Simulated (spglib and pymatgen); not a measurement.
Space group Pbcm (No. 57); a = 6.8161 Å, b = 13.4461 Å, c = 6.5879 Å, α = β = γ = 90.00°

```csv
atom,site,symmetry,x,y,z
K,4d,..m,0.6160,0.3340,0.2500
K,4d,..m,0.1583,0.5085,0.2500
Sn,4c,2..,0.0955,0.2500,0.0000
Bi,4d,..m,0.3416,0.1068,0.2500
```

**Question.** Which lines does a powder of this crystal give with Cu Kα radiation (λ = 1.54184 Å)?

**Answer.** Simulated powder pattern, Cu Kα, λ = 1.54184 Å (kinematic, ideal powder, no thermal factors, no anomalous dispersion; the 30 strongest lines at most, above 1 %, up to 2θ = 90°):

```csv
2θ (°),d (Å),I/Imax (%),hkl
14.57,6.080,100,(110)
18.54,4.786,20,(120)
18.86,4.705,71,(021)
19.87,4.468,58,(111)
22.97,3.872,20,(121)
27.07,3.294,16,(002)
27.39,3.256,39,(131)
29.63,3.015,49,(140)
29.84,2.994,16,(041)
30.13,2.966,40,(102)
30.21,2.958,29,(022)
30.27,2.953,70,(211)
32.44,2.760,11,(221)
33.01,2.713,16,(122)
33.02,2.713,54,(230)
36.32,2.473,48,(132)
38.26,2.353,36,(042)
38.49,2.339,31,(151)
38.60,2.333,33,(212)
44.27,2.046,18,(321)
48.35,1.882,15,(340)
48.69,1.870,10,(302)
49.29,1.849,16,(170)
49.86,1.829,17,(213)
55.70,1.650,11,(153)
55.82,1.647,12,(004)
56.29,1.634,12,(342)
62.23,1.492,22,(272)
64.47,1.445,10,(144)
66.40,1.408,15,(234)
```

Structure: Materials Project mp-31486, relaxed with DFT. (spglib and pymatgen; tolerance 0.01 Å.)
